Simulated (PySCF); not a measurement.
Computed shifts of a molecule C₂H₈O₂Si, PBE/pcSseg-1 (PySCF), GIAO, gas phase, atoms alike by connectivity averaged where their shifts nearly agree, in ppm (number of nuclei): ²⁹Si: -26.0 (1). ¹³C: 68.1 (1), 22.3 (1). ¹H: 5.29 (1), 5.19 (1), 4.50 (1), 4.16 (1), 1.79 (1), 1.59 (3). References: ²⁹Si against TMS (σ = 335.4 ppm); ¹⁷O against H2O (σ = 334.3 ppm); ¹³C against TMS (σ = 182.0 ppm); ¹H against TMS (σ = 31.49 ppm), references at their B3LYP-D3(BJ)/def2-TZVP geometries, non-relativistic. Geometry optimised at r2SCAN-D4/def2-SVP. One conformer was computed; it need not be the lowest.

Q: Identify the compound among the candidates.
A) OC[SiH2]CO
B) COC[SiH2]O
C) CCO[SiH2]O
D) OCCO[SiH3]

A: C, CCO[SiH2]O
